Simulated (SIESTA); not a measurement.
Checking a run of SIESTA on Mg14MnCd (Amm2, 16 atoms in the cell). The aim is a self-consistent single point with DFT, LDA PW92, numerical atomic orbitals DZP, PseudoDojo LDA standard norm-conserving potentials (rewritten from UPF to PSML).

Cell that was meant: a = 10.2002 Å, b = 6.3016 Å, c = 6.3016 Å, α = 59.98°, β = 90.00°, γ = 90.00°.

Part of the input:

```
XC.authors                   PW92
PAO.BasisSize                DZP
PAO.EnergyShift              0.005 Ry
PAO.SplitNorm                0.001
PAO.SplitTailNorm            false
MeshCutoff                   400 Ry
%block kgrid.MonkhorstPack
    2   0   0  0.0
```

Output, abridged:

```
reinit: Reading from file input.fdf

reinit: System Name: Mg14MnCd
reinit: System Label: mg14mncd

NOTE on units for spin output:
   [... lines left out ...]
initDM: WARNING: atom 12 has a closed-shell and cannot be polarized
initDM: WARNING: atom 13 has a closed-shell and cannot be polarized
initDM: WARNING: atom 14 has a closed-shell and cannot be polarized
initDM: WARNING: atom 16 has a closed-shell and cannot be polarized
DM filled with atomic data (user-defined):

InitMesh: MESH = 128 x 72 x 72 = 663552
InitMesh: Mesh cutoff (required, used) =   400.000   435.215 Ry

stepf: Methfessel-Paxton step function
       Using Hermite-Gauss polynomials of order  0
        iscf     Eharris(eV)        E_KS(eV)     FreeEng(eV)     dDmax    Ef(eV) dHmax(eV)
   scf:    1   -30238.074621   -30294.678133   -30294.690764 19.537291 -3.198707 14.804048
     spin moment: {S} , |S| = {        0.0        0.0    3.95200 }     3.95200
   scf:    2   -30293.428370   -30298.148740   -30298.161295  2.304999 -3.330625  5.130455
     spin moment: {S} , |S| = {        0.0        0.0    3.61812 }     3.61812
   scf:    3   -30299.285962   -30299.411802   -30299.425279  0.845595 -3.304549  5.264700
   [... lines left out ...]
     spin moment: {S} , |S| = {        0.0        0.0    3.62052 }     3.62052
   scf:   65   -30300.174723   -30300.174723   -30300.186652  0.000011 -3.406202  0.000010
     spin moment: {S} , |S| = {        0.0        0.0    3.62051 }     3.62051
   scf:   66   -30300.174723   -30300.174723   -30300.186652  0.000010 -3.406202  0.000010
     spin moment: {S} , |S| = {        0.0        0.0    3.62051 }     3.62051
   scf:   67   -30300.174723   -30300.174723   -30300.186652  0.000009 -3.406202  0.000009
     spin moment: {S} , |S| = {        0.0        0.0    3.62050 }     3.62050
SCF Convergence by DM+H criterion
max |DM_out - DM_in|         :     0.0000094926
max |H_out - H_in|      (eV) :     0.0000090590
SCF cycle converged after 67 iterations

Using DM_out to compute the final energy and forces

siesta: E_KS(eV) =           -30300.1747

siesta: E_KS - E_eggbox =    -30300.1747

siesta: Atomic forces (eV/Ang):
     1   -0.000000    0.000000   -0.021414
     2    0.000000   -0.000000   -0.039669
     3    0.000000   -0.071328   -0.020332
     4    0.000000    0.071328   -0.020332
     5   -0.000000    0.014629    0.031096
     6   -0.000000   -0.014629    0.031096
     7    0.155978    0.068332    0.003772
     8   -0.155978   -0.068332    0.003772
     9   -0.155978    0.068332    0.003772
    10    0.155978   -0.068332    0.003772
   [... lines left out ...]
siesta: FreeEng =    -30300.186652
siesta: Cell volume =        350.705623 Ang**3
siesta:          -2.05817106          1.52431183  kBar
   [... lines left out ...]
    10    -0.028668   10.028668   -0.045616  Mg
    11    -0.124611   10.124611   -0.045633  Mg
    12    -0.124610   10.124610   -0.045633  Mg
    13    -0.029188   10.029188    0.028213  Mg
    14    -0.029188   10.029188    0.028213  Mg
    15     0.471155   14.528845    4.125640  Mn
    16    -0.044407   20.044407   -0.084595  Cd
 Total    -0.000000                3.620501
```

### Question
Is this run sound? If not, what is wrong?

### Answer
The run is not sound. The fault is a split norm that is too small. The second zeta is cut where the first orbital's tail holds this norm, and too small a value may not be reachable. To fix it, use the usual split norm. The run converged in 67 iterations without an error; against the sound input the free energy rises by 46.9 meV/atom, the pressure goes from 0.37 to -0.21 GPa, the largest force goes from 0.176 to 0.170 eV/Å and the size of the net moment stays at 0.23 μB/atom. The full log also holds: “* WARNING: effective split_norm is quite small. Orbitals will be very similar.”.

The sound input it was made from differs as follows (other fixes are possible):
```diff
-PAO.SplitNorm                0.001
-PAO.SplitTailNorm            false
```

With that input, the run converged in 30 iterations: free energy E − TS -30300.9376 eV; Fermi level (on the code's own zero) -3.45 eV; pressure 0.37 GPa; largest force (vector length) 0.176 eV/Å; size of the cell's spin moment 3.62 μB (DFT, LDA PW92, numerical atomic orbitals DZP, PseudoDojo LDA standard norm-conserving potentials (rewritten from UPF to PSML)).

On the sound input: the starting cell comes from a database of computed structures (which also holds hypothetical and non-ambient phases and stackings), without a prior relaxation at this level. With one magnetic atom in the cell only a parallel order is possible. Values carry the incompleteness of an atom-centred basis. Without a gap this mesh is coarse (it stands for a supercell whose shortest vector is 19 Å).
